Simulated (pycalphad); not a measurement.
## Phase fractions of Al-14.02Sn-14.49Zn (at.%)

Source of the numbers: pycalphad with the COST 507 light-alloy database (1999); pressure 1 atm. The data set is of 1999 and partly superseded. Amounts are mole fractions of atoms.

```csv
T (°C),LIQUID,FCC_A1,HCP_ZN,BCT_A5
577,1.000,-,-,-
537,0.600,0.400,-,-
497,0.406,0.594,-,-
457,0.326,0.674,-,-
417,0.281,0.719,-,-
377,0.252,0.748,-,-
337,0.231,0.769,-,-
297,0.215,0.785,-,-
257,0.200,0.795,0.005,-
217,0.172,0.765,0.063,-
177,-,0.748,0.110,0.142
137,-,0.736,0.123,0.141
97,-,0.727,0.132,0.141
```

FCC_A1 is fcc; HCP_ZN is hcp (Zn); BCT_A5 is bct (Sn).
